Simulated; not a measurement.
## The Al2Se2 bilayer (AB) between two gates

Aim: screening and gap of the neutral Al2Se2 bilayer (AB) between oppositely charged gates.

Calculated with an electronic-structure code; plane-wave DFT, PBE-D3(BJ), built-in PAW, in the first sound run; inputs show where later runs differ.

## 1. Set-up

The cell holds 8 atoms: 4 Se and 4 Al. Its edges and angles: a = 3.806 Å, b = 3.806 Å, c = 55.381 Å, α = 90.0°, β = 90.0°, γ = 120.0°. Regions: layer 1: Al2Se2, 4 atoms (2 Se and 2 Al); layer 2: Al2Se2, 4 atoms (2 Se and 2 Al). Vacuum lies along c.

## 2. Relaxing the slab

The starting cell is a guess, so the in-plane lattice and the atoms are relaxed first, with the slab cut off from its images along the normal.

input.yaml

```yaml
crystal:
  lattice:
    - [3.8064, 0.0, 0.0]
    - [-1.9032, 3.296439097, 0.0]
    - [0.0, 0.0, 55.3808295053]
  atoms:
    - { symbol: Se, position: [0.3333333333, 0.6666666667, 0.3900266607] }
    - { symbol: Al, position: [0.0, 0.0, 0.4091706025] }
    - { symbol: Al, position: [0.0, 0.0, 0.452868034] }
    - { symbol: Se, position: [0.3333333333, 0.6666666667, 0.4720119757] }
    - { symbol: Se, position: [0.6666666667, 0.3333333333, 0.5279880243] }
    - { symbol: Al, position: [0.3333333333, 0.6666666667, 0.547131966] }
    - { symbol: Al, position: [0.3333333333, 0.6666666667, 0.5908293975] }
    - { symbol: Se, position: [0.6666666667, 0.3333333333, 0.6099733393] }
  periodic: [true, true, false]
kpoints:
  mp_grid: { grid: [12, 12, 1] }
hamiltonian:
  xc: pbe
  dispersion: d3bj
scf:
  occupations: { method: fermi_dirac, width: 0.05 }
  convergence: { dr2_threshold: 1.0e-09 }
relax:
  f_tol: 0.004
  max_steps: 90
  cell: {}
output:
  write_potential: true
  write_density: true
  volumetric_format: npy
```

The run is started by

```bash
> dft run input.yaml --threads 4 --pin off --max-ram 8192MiB --backend cpu --events-out ev --progress --plain --runs-dir out
```

Numbers of over 12 decimals in the logs are rounded to 6 here.

Log:

```text
Warning: relax.cell: scf.convergence.dr2_threshold = 1e-9 eV is looser than the 1.62605196175e-10 eV advised for a relaxation that steers and ends on the stress (1e-10 eV for each atom of the cell: 8, times the square of relax.cell.stress_2d_tol = 0.05 N/m over 22.2 Å (the atoms' height at the walk's start and 5 Å past either face), 2.254e-2 GPa, over a crystal's default 0.05). What an SCF threshold leaves in a stress goes as its square root, and in the free energy as the threshold itself, and one threshold admits the most on a small cell: [figures from the program's tests cut] Set scf.convergence.dr2_threshold to 1.62605196175e-10 eV or tighter. [rest of the remark cut]
Engine: dft, x86_64-unknown-linux-gnu
Pseudopotentials: kind: paw
Pseudopotential: Se, paw, valence charge 16, recommended cutoff 420 eV (normal), Se.paw
Pseudopotential: Al, paw, valence charge 3, recommended cutoff 420 eV (normal), Al.paw
Functional definition: PBE
  parameter kappa = 0.804
  parameter beta = 0.066725
  exchange = pbe_x(kappa = kappa, mu = beta*pi^2/3)
  correlation = pbe_c(beta = beta)
Crystal: 8 atoms, lattice volume = 694.895 Å³
Basis set: ecut = 420 eV, 13577 PW (Γ), exchange–correlation on 54×54×750 points (8 copies of the dense FFT grid, shifted against one another)
Bands: 46, of which v1, the nominal top of the filled ones, is band 38 counted from 1 (37 counted from 0)
Symmetry: 6 space group operations
Space group: P3m1 (ITA 156), of the structure as read, at distance tolerance 8.9e-5 Å
k-points: 19 of 144 (time reversal used)
Non-local potential: Se, projectors of the file, l = 0: 2, l = 1: 2, l = 2: 3, l = 3: 1
Non-local potential: Al, projectors of the file, l = 0: 2, l = 1: 2, l = 2: 1
PAW form: soft (Blöchl's): semilocal exchange-correlation on the pseudo side does not see the compensation charge
PAW one-centre angular grid: Se, 590 points (default); XC on 64 Gauss nodes
PAW one-centre angular grid: Al, 110 points (default); XC on 64 Gauss nodes
Initial density: superposition of atomic densities (neutral atoms: chi_scale 0, normalization atom), corrected by the library's trained network
Initial wavefunctions: pseudopotential atomic-orbital guess
Functional: x = pbe(κ = 0.804, μ = 0.219515), c = pbe(β = 0.066725)
SCF iter   1: F=—  HF=-24033.722042 eV  |F-HF|=—  |Δ(HF+E_count)|=         —  Δρ=1.11e-3  dr2=2.54e-2  ethr=1.77e-3  ⟨swp⟩=13.4  Hψ=4887  notcnv=0  defer=5
preconditioner: auto → Resta (q_TF=auto, 1.887 Å⁻¹)  ε∞=1.9  [insulator: Δε(μ)=1.213 eV  Ē_g=9.031 eV  σ=0.050 eV  W_gap=1.00  n_scr=32 (ndim 8)  ℏωp=8.5 eV  f_vac=0.711  D(μ)=0.00/eV (n_scr^D=0)  ε∞_Penn≈1.9  vacuum switching on, ρ_ref=5.9e-3 e/Å³]
SCF iter   2: F=—  HF=-24033.713718 eV  |F-HF|=—  |Δ(HF+E_count)|=   8.32e-3  Δρ=5.16e-4  dr2=4.54e-3  ethr=3.34e-5  ⟨swp⟩=3.3  Hψ=1804  notcnv=0  defer=40
SCF iter   3: F=—  HF=-24033.713378 eV  |F-HF|=—  |Δ(HF+E_count)|=   3.40e-4  Δρ=2.71e-4  dr2=6.60e-4  ethr=5.97e-6  ⟨swp⟩=2.9  Hψ=1290  notcnv=0  defer=40
SCF iter   4: F=—  HF=-24033.713780 eV  |F-HF|=—  |Δ(HF+E_count)|=   4.02e-4  Δρ=1.18e-4  dr2=6.22e-4  ethr=8.69e-7  ⟨swp⟩=3.0  Hψ=1420  notcnv=0  defer=40
SCF iter   5: F=—  HF=-24033.713763 eV  |F-HF|=—  |Δ(HF+E_count)|=   1.69e-5  Δρ=4.28e-5  dr2=2.02e-5  ethr=8.18e-7  ⟨swp⟩=2.2  Hψ=1079  notcnv=0  defer=40
SCF iter   6: F=—  HF=-24033.713646 eV  |F-HF|=—  |Δ(HF+E_count)|=   1.17e-4  Δρ=1.55e-5  dr2=2.78e-6  ethr=2.65e-8  ⟨swp⟩=3.0  Hψ=1456  notcnv=0  defer=40
SCF iter   7: F=—  HF=-24033.713632 eV  |F-HF|=—  |Δ(HF+E_count)|=   1.47e-5  Δρ=7.33e-6  dr2=3.18e-6  ethr=3.66e-9  ⟨swp⟩=3.0  Hψ=1412  notcnv=0  defer=40
SCF iter   8: F=—  HF=-24033.713631 eV  |F-HF|=—  |Δ(HF+E_count)|=   1.46e-7  Δρ=2.10e-6  dr2=7.62e-8  ethr=3.66e-9  ⟨swp⟩=2.3  Hψ=1071  notcnv=0  defer=40
SCF iter   9: F=—  HF=-24033.713632 eV  |F-HF|=—  |Δ(HF+E_count)|=   7.46e-8  Δρ=8.39e-7  dr2=1.97e-8  ethr=1.00e-10  ⟨swp⟩=3.0  Hψ=1428  notcnv=0  defer=40
SCF iter  10: F=—  HF=-24033.713632 eV  |F-HF|=—  |Δ(HF+E_count)|=   1.25e-8  Δρ=3.34e-7  dr2=4.81e-9  ethr=2.59e-11  ⟨swp⟩=2.9  Hψ=1220  notcnv=0  defer=40
SCF iter  11: F=-24033.713632 eV  HF=-24033.713632 eV  |F-HF|=5.82e-10  |Δ(HF+E_count)|=  1.46e-11  Δρ=8.93e-8  dr2=1.04e-10  ethr=1.32e-12  ⟨swp⟩=9.2  Hψ=6149  notcnv=0
SCF 1 converged in 11 iterations: F = -24033.713632 eV  dr2 = 1.04e-10
  greatest PAW one-centre occupation: 1.000 electrons in one spin orbital (limit 2), on the Se atom at site 4 (counted from 0), in its partial waves of l = 2
relax step   1: F+E_penalty+E_count = -24033.71363155 eV  Δ(F+E_penalty+E_count) = +0.000e0 eV  max|allowed force component| = 6.080e-1 eV/Å  Δτ_max = 0.0000 Å  P = -0.093 N/m  Ω = 694.895 Å³  fix = [c, alpha, beta]  reactions: c -0.000 N/m  (11 SCF iters, accepted)
Crystal: 8 atoms, lattice volume = 676.085 Å³
Basis set: ecut = 420 eV, 13301 PW (Γ), exchange–correlation on 54×54×750 points (8 copies of the dense FFT grid, shifted against one another)
Initial density: handed on by an earlier stage of this run
Initial wavefunctions: those handed on with the density
iter 1 solved again at ethr=2.52e-4 eV; its pass at ethr=3.10e-3 eV (dr2=1.91e-1 eV) is discarded
SCF iter   1: F=—  HF=-24033.989601 eV  |F-HF|=—  |Δ(HF+E_count)|=         —  Δρ=4.20e-3  dr2=2.00e-1  ethr=2.52e-4  ⟨swp⟩=2.9  Hψ=5794  notcnv=0
preconditioner: auto → Resta (q_TF=auto, 1.895 Å⁻¹)  ε∞=1.9  [insulator: Δε(μ)=1.408 eV  Ē_g=8.972 eV  σ=0.050 eV  W_gap=1.00  n_scr=32 (ndim 8)  ℏωp=8.6 eV  f_vac=0.704  D(μ)=0.00/eV (n_scr^D=0)  ε∞_Penn≈1.9  vacuum switching on, ρ_ref=5.8e-3 e/Å³]
SCF iter   2: F=—  HF=-24033.956788 eV  |F-HF|=—  |Δ(HF+E_count)|=   3.28e-2  Δρ=1.93e-3  dr2=4.23e-2  ethr=2.52e-4  ⟨swp⟩=4.4  Hψ=1585  notcnv=0  defer=1
SCF iter   3: F=—  HF=-24033.950901 eV  |F-HF|=—  |Δ(HF+E_count)|=   5.89e-3  Δρ=1.12e-3  dr2=1.10e-2  ethr=5.57e-5  ⟨swp⟩=3.1  Hψ=1597  notcnv=0  defer=34
SCF iter   4: F=—  HF=-24033.950722 eV  |F-HF|=—  |Δ(HF+E_count)|=   1.79e-4  Δρ=4.57e-4  dr2=4.82e-3  ethr=1.44e-5  ⟨swp⟩=2.7  Hψ=1350  notcnv=0  defer=37
SCF iter   5: F=—  HF=-24033.950221 eV  |F-HF|=—  |Δ(HF+E_count)|=   5.01e-4  Δρ=1.55e-4  dr2=2.10e-4  ethr=6.34e-6  ⟨swp⟩=2.6  Hψ=1254  notcnv=0  defer=39
SCF iter   6: F=—  HF=-24033.950241 eV  |F-HF|=—  |Δ(HF+E_count)|=   1.96e-5  Δρ=4.73e-5  dr2=2.65e-5  ethr=2.76e-7  ⟨swp⟩=2.9  Hψ=1359  notcnv=0  defer=39
SCF iter   7: F=—  HF=-24033.950150 eV  |F-HF|=—  |Δ(HF+E_count)|=   9.11e-5  Δρ=1.69e-5  dr2=9.77e-6  ethr=3.49e-8  ⟨swp⟩=3.0  Hψ=1352  notcnv=0  defer=39
[...]
SCF iter   7: F=—  HF=-24034.005588 eV  |F-HF|=—  |Δ(HF+E_count)|=   5.19e-5  Δρ=1.49e-5  dr2=9.03e-6  ethr=4.27e-8  ⟨swp⟩=3.4  Hψ=1733  notcnv=0  defer=49
SCF iter   8: F=—  HF=-24034.005585 eV  |F-HF|=—  |Δ(HF+E_count)|=   3.09e-6  Δρ=5.47e-6  dr2=8.23e-7  ethr=1.19e-8  ⟨swp⟩=2.2  Hψ=1010  notcnv=0  defer=49
SCF iter   9: F=—  HF=-24034.005570 eV  |F-HF|=—  |Δ(HF+E_count)|=   1.53e-5  Δρ=2.13e-6  dr2=3.25e-8  ethr=1.08e-9  ⟨swp⟩=2.9  Hψ=1280  notcnv=0  defer=49
SCF iter  10: F=—  HF=-24034.005570 eV  |F-HF|=—  |Δ(HF+E_count)|=   7.98e-8  Δρ=5.33e-7  dr2=5.65e-9  ethr=4.28e-11  ⟨swp⟩=3.0  Hψ=1489  notcnv=0  defer=49
SCF iter  11: F=-24034.005570 eV  HF=-24034.005570 eV  |F-HF|=3.20e-10  |Δ(HF+E_count)|=   5.09e-9  Δρ=1.40e-7  dr2=2.91e-10  ethr=1.32e-12  ⟨swp⟩=10.7  Hψ=5793  notcnv=0
SCF 3 converged in 11 iterations: F = -24034.005570 eV  dr2 = 2.91e-10
relax step   3: F+E_penalty+E_count = -24034.00557018 eV  Δ(F+E_penalty+E_count) = -5.544e-2 eV  max|allowed force component| = 1.675e-1 eV/Å  Δτ_max = 0.1954 Å  P = -1.019 N/m  Ω = 674.105 Å³  energy of the carried Pulay correction = +8.458e-4 eV  fix = [c, alpha, beta]  reactions: c -0.000 N/m  (11 SCF iters, accepted)
[...]
relax step   4: F+E_penalty+E_count = -24034.01104891 eV  Δ(F+E_penalty+E_count) = -5.479e-3 eV  max|allowed force component| = 1.338e-2 eV/Å  Δτ_max = 0.0333 Å  P = +0.122 N/m  Ω = 667.805 Å³  energy of the carried Pulay correction = +1.107e-3 eV  fix = [c, alpha, beta]  reactions: c +0.000 N/m  (9 SCF iters, accepted)
[...]
relax step   5: F+E_penalty+E_count = -24034.01129220 eV  Δ(F+E_penalty+E_count) = -2.433e-4 eV  max|allowed force component| = 5.915e-3 eV/Å  Δτ_max = 0.0190 Å  P = -0.024 N/m  Ω = 668.525 Å³  energy of the carried Pulay correction = +1.077e-3 eV  fix = [c, alpha, beta]  reactions: c -0.000 N/m  (9 SCF iters, accepted)
[...]
relax step   6: F+E_penalty+E_count = -24034.01131861 eV  Δ(F+E_penalty+E_count) = -2.640e-5 eV  max|allowed force component| = 4.113e-4 eV/Å  Δτ_max = 0.0011 Å  P = -0.002 N/m  Ω = 668.221 Å³  energy of the carried Pulay correction = +1.090e-3 eV  fix = [c, alpha, beta]  reactions: c -0.000 N/m  (7 SCF iters, accepted)
Basis set: ecut = 420 eV, 13097 PW (Γ), exchange–correlation on 50×50×750 points (8 copies of the dense FFT grid, shifted against one another)
Initial wavefunctions: pseudopotential atomic-orbital guess (no wavefunctions were taken with the density)
iter 1 solved again at ethr=1.91e-7 eV; its pass at ethr=3.10e-3 eV (dr2=1.45e-4 eV) is discarded
SCF iter   1: F=—  HF=-24034.010444 eV  |F-HF|=—  |Δ(HF+E_count)|=         —  Δρ=1.07e-5  dr2=1.39e-7  ethr=1.91e-7  ⟨swp⟩=5.7  Hψ=7889  notcnv=0
SCF iter   2: F=—  HF=-24034.010436 eV  |F-HF|=—  |Δ(HF+E_count)|=   8.61e-6  Δρ=5.65e-6  dr2=8.09e-8  ethr=1.83e-10  ⟨swp⟩=4.5  Hψ=2664  notcnv=0
SCF iter   3: F=—  HF=-24034.010436 eV  |F-HF|=—  |Δ(HF+E_count)|=   2.97e-7  Δρ=2.47e-6  dr2=3.63e-8  ethr=1.06e-10  ⟨swp⟩=2.3  Hψ=1233  notcnv=0
SCF iter   4: F=—  HF=-24034.010436 eV  |F-HF|=—  |Δ(HF+E_count)|=   4.76e-8  Δρ=8.28e-7  dr2=3.86e-9  ethr=4.78e-11  ⟨swp⟩=3.1  Hψ=1312  notcnv=0
SCF iter   5: F=—  HF=-24034.010436 eV  |F-HF|=—  |Δ(HF+E_count)|=   6.60e-9  Δρ=2.87e-7  dr2=2.36e-9  ethr=5.08e-12  ⟨swp⟩=2.8  Hψ=1324  notcnv=0
SCF iter   6: F=-24034.010436 eV  HF=-24034.010436 eV  |F-HF|=4.66e-10  |Δ(HF+E_count)|=  7.64e-11  Δρ=1.27e-7  dr2=6.44e-11  ethr=1.32e-12  ⟨swp⟩=12.5  Hψ=5880  notcnv=0
SCF 7 converged in 6 iterations: F = -24034.010436 eV  dr2 = 6.44e-11
relax step   7: F+E_penalty+E_count = -24034.01043604 eV  Δ(F+E_penalty+E_count) = +8.826e-4 eV  max|allowed force component| = 3.896e-4 eV/Å  Δτ_max = 0.0000 Å  P = -0.015 N/m  Ω = 668.221 Å³  fix = [c, alpha, beta]  reactions: c -0.000 N/m  stress off target by 1.48e-2 N/m on what of the cell is left free  SCF on the basis re-selected at this cell (its energy is not comparable with the rows above)  (6 SCF iters)
basis re-selected at this cell: Δ(F+E_penalty+E_count) = +8.826e-4 eV, ΔP = -0.013 N/m vs the last step (what re-selecting the basis moved, of the pressure what is left beyond the Pulay correction that the steps carried, after the strain that the cell walked since its last selection, with what the two solves' SCF thresholds leave and, on support functions, any second-order correction that the steps lacked; it is no measure of the basis error at this ecutwfc). The dense FFT grid was sized anew with the basis: this SCF ran on 25×25×375 points, the steps before it on 27×27×375, so part of this shift can come from that change (see relax.cell in the input reference). [rest of the remark cut]
SCF converged after 6 iterations
Free energy (F): -24034.010436 eV
Harris-Foulkes:  -24034.010436 eV  (|F-HF|=4.66e-10)
Internal energy: -24034.010436 eV  (E = F + TS)
E sigma→0 (E₀):  -24034.010436 eV
Entropy (-TS):   -0.000000 eV (-0.000 meV/atom)
Fermi energy:    -4.724808 eV
--- Per-component energies (eV) ---
  E_band       = -2487.074560
  E_kinetic    = 565.433597
  E_local      = -376328.708337  (includes V_loc(G=0)·N_el)
  E_nonlocal   = -2342.435171
  E_hartree    = 187631.495455
  E_xc         = -575.397961
  E_vxc        = -507.861727  (∫ρ·V_xc dr)
  E_paw        = -9513.437460  (= ΣΔE_a)
  E_vpaw       = 863.510724  (= ΣTr[D̂ρ^β])
  E_aug_tail   = -0.002370  (compensation charges beyond the density's cutoff)
  E_ewald      = 176531.045843
  E_disp       = -2.004032  (pairwise vdW)
  E_smearing   = -0.000000  (= −TS)
  E_closure    = -0.000000  (closes the sum)
  Σ components = -24034.010436   (vs F -24034.010436, Δ=0.00e0)
--- Forces (eV/Å), atoms counted from 1 ---
  atom   1  Se    -0.00000000     0.00000000    -0.00012018
  atom   2  Al     0.00000000    -0.00000000    -0.00038954
  atom   3  Al     0.00000000    -0.00000000     0.00030325
  atom   4  Se     0.00000000     0.00000000     0.00015137
  atom   5  Se     0.00000000     0.00000000    -0.00015040
  atom   6  Al     0.00000000    -0.00000000    -0.00028192
  atom   7  Al     0.00000000    -0.00000000     0.00036104
  atom   8  Se     0.00000000     0.00000000     0.00012671
  max |Σ_I F_I| component: 3.26e-7 eV/Å
--- 2D stress c σ (N/m, compression-positive) ---
       -0.014850       0.000000      -0.000000
        0.000000      -0.014850      -0.000000
       -0.000000      -0.000000      -0.000000
  P = ½ c Tr σ = -0.0148 N/m
--- Band table (eV; the first three rows and the last of 19) ---
  k-point 0: bands = [... 34 lower, -6.4843, -6.4843, -6.3413, -5.6244, -2.9754, -2.5932, -2.2105, -2.1714, ... 4 higher]
  k-point 1: bands = [... 34 lower, -6.6109, -6.5765, -6.1709, -5.5844, -2.5200, -2.1970, -1.8134, -1.7758, ... 4 higher]
  k-point 2: bands = [... 34 lower, -6.8581, -6.8104, -6.0595, -5.5988, -2.1622, -2.1121, -1.9105, -1.6981, ... 4 higher]
  k-point 18: bands = [... 34 lower, -7.3830, -7.3437, -6.8306, -6.7786, -3.8205, -3.7970, -1.8297, -1.6714, ... 4 higher]
  the weakly bound empty levels are not read free of the cell's end (no_gap_told)
--- Relaxed structure (6 steps of the walk, 6 accepted, 1 SCFs on fresh bases) ---
  F+E_penalty+E_count = -24034.01043604 eV   max|allowed force component| = 3.896e-4 eV/Å   (the final SCF, on the basis selected at the relaxed cell)
  cell:  # Å, volume = 668.2206 Å³
    - [3.732629, -2.7300614103085166e-18, 0]
    - [-1.866315, 3.232552, 0]
    - [0, 0, 55.3808295053]
  atoms:
    - { symbol: Se, position: [0.333333, 0.666667, 0.382107] }
    - { symbol: Al, position: [-2.165559593596582e-17, -2.312964634743448e-17, 0.403317] }
    - { symbol: Al, position: [-2.0259765223263094e-17, -2.3129646347434486e-17, 0.449607] }
    - { symbol: Se, position: [0.333333, 0.666667, 0.470769] }
    - { symbol: Se, position: [0.666667, 0.333333, 0.529230] }
    - { symbol: Al, position: [0.333333, 0.666667, 0.550397] }
    - { symbol: Al, position: [0.333333, 0.666667, 0.596682] }
    - { symbol: Se, position: [0.666667, 0.333333, 0.617892] }
```

The job ended after 3.3 min (4 threads of Intel Xeon at 2.50GHz (Skylake/Cascade Lake), shared host; peak memory 1.4 GiB).

Step by step:

```
step  energy less that of the first step (eV)  largest force component (eV/Å)  volume (Å³)
   1                                   0.0000                          0.6080       694.89
   2                                  -0.2365                          0.3048       676.08
   3                                  -0.2919                          0.1675       674.10
   4                                  -0.2974                          0.0134       667.81
   5                                  -0.2977                          0.0059       668.52
   6                                  -0.2977                          0.0004       668.22
  7*                                  -0.2968                          0.0004       668.22
```

Relaxation steps marked * repeat the geometry before them on a plane-wave basis chosen anew for their cell, so energy and pressure can jump there.

The run keeps the 6 symmetry operations that it works with, so distortions that break them were not tested.

```
cell as run  before  after  change
      a (Å)   3.806  3.733  -1.9 %
      b (Å)   3.806  3.733  -1.9 %
```

The atoms that moved most (Å, along periodic axes as changes of fractional coordinates times the final cell, across vacuum about the mean position):

| atom | dx | dy | dz | length |
| --- | --- | --- | --- | --- |
| Se1 | 0.000 | 0.000 | -0.439 | 0.439 |
| Se8 | 0.000 | 0.000 | 0.439 | 0.439 |
| Al2 | 0.000 | 0.000 | -0.324 | 0.324 |
| Al7 | 0.000 | 0.000 | 0.324 | 0.324 |
| Al6 | 0.000 | 0.000 | 0.181 | 0.181 |
| Al3 | 0.000 | 0.000 | -0.181 | 0.181 |
| Se4 | 0.000 | 0.000 | -0.069 | 0.069 |
| Se5 | 0.000 | 0.000 | 0.069 | 0.069 |

The relaxed structure:

```cif
data_structure
_symmetry_space_group_name_H-M 'P 1'
_symmetry_Int_Tables_number 1
_cell_length_a 3.7326
_cell_length_b 3.7326
_cell_length_c 55.3808
_cell_angle_alpha 90.000
_cell_angle_beta 90.000
_cell_angle_gamma 120.000
_cell_volume 668.22
loop_
_atom_site_label
_atom_site_type_symbol
_atom_site_fract_x
_atom_site_fract_y
_atom_site_fract_z
_atom_site_occupancy
Se1 Se 0.33333 0.66667 0.38211 1
Al2 Al 0.00000 0.00000 0.40332 1
Al3 Al 0.00000 0.00000 0.44961 1
Se4 Se 0.33333 0.66667 0.47077 1
Se5 Se 0.66667 0.33333 0.52923 1
Al6 Al 0.33333 0.66667 0.55040 1
Al7 Al 0.33333 0.66667 0.59668 1
Se8 Se 0.66667 0.33333 0.61789 1
```

The lattice constant a goes from 3.806 to 3.733 Å.

[end of part 1 of 3]

[Logs are printed without paths, hosts, clocks, repeated set-up lines and the standing remarks that a program may print on its own settings, such as how far it seeks lower states.]

[Hosts, paths, dates, database ids (printed as entryN), source tags and the programs' standing remarks are cut or masked in the printed files.]

[Maps of the electrostatic potential energy from the program leave out the sawtooth potential of an applied field or a dipole correction, so their vacuum need not be flat; planar profiles and work functions include it.]
